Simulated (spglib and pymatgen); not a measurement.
Space group Fdd2 (No. 43); a = 12.299 Å, b = 13.006 Å, c = 22.026 Å, α = β = γ = 90.00°

```json
[
 {"atom": "Os", "site": "8a", "symmetry": "..2", "x": "0.0000", "y": "0.0000", "z": "0.4152"},
 {"atom": "Se", "site": "16b", "symmetry": "1", "x": "0.2545", "y": "0.0215", "z": "0.2481"},
 {"atom": "Cl", "site": "16b", "symmetry": "1", "x": "0.3575", "y": "0.0761", "z": "0.1732"},
 {"atom": "Cl", "site": "16b", "symmetry": "1", "x": "0.1320", "y": "0.1451", "z": "0.2421"},
 {"atom": "Cl", "site": "16b", "symmetry": "1", "x": "0.1399", "y": "0.1741", "z": "0.5916"},
 {"atom": "Cl", "site": "16b", "symmetry": "1", "x": "0.1417", "y": "0.1747", "z": "0.7412"},
 {"atom": "Cl", "site": "16b", "symmetry": "1", "x": "0.1121", "y": "0.1682", "z": "0.0716"},
 {"atom": "Cl", "site": "16b", "symmetry": "1", "x": "0.1097", "y": "0.1485", "z": "0.4181"}
]
```

Q: How many optical modes are there at Γ, of which symmetry, and which show in IR and Raman spectra?

A: Point group mm2, 30 atoms in the primitive cell, 90 modes. Γ = 22A1 + 22A2 + 23B1 + 23B2. Acoustic: A1 + B1 + B2. IR active: 21A1 + 22B1 + 22B2. Raman active: 21A1 + 22A2 + 22B1 + 22B2. Silent: none. (Labels as in phonopy's character tables, standard setting.)

Q: State what symmetry allows for the dielectric, piezoelectric and elastic tensors.

A: 
| Item | Value |
|---|---|
| Point group | mm2 |
| Centre of inversion | no |
| Chiral (Sohncke) group | no |
| Spontaneous polarisation | allowed, components z |
| Dielectric tensor | 3 independent; non-zero ε11, ε22, ε33 |
| Piezoelectric tensor | 5 independent; non-zero d15, d24, d31, d32, d33 |
| Elastic tensor | 9 independent; non-zero C11, C12, C13, C22, C23, C33, C44, C55, C66 |

(Cartesian frame: a along x, b in the xy plane; Voigt indices.)

Structure: Materials Project mp-582444, relaxed with DFT. Worked out with spglib and pymatgen to 0.01 Å.
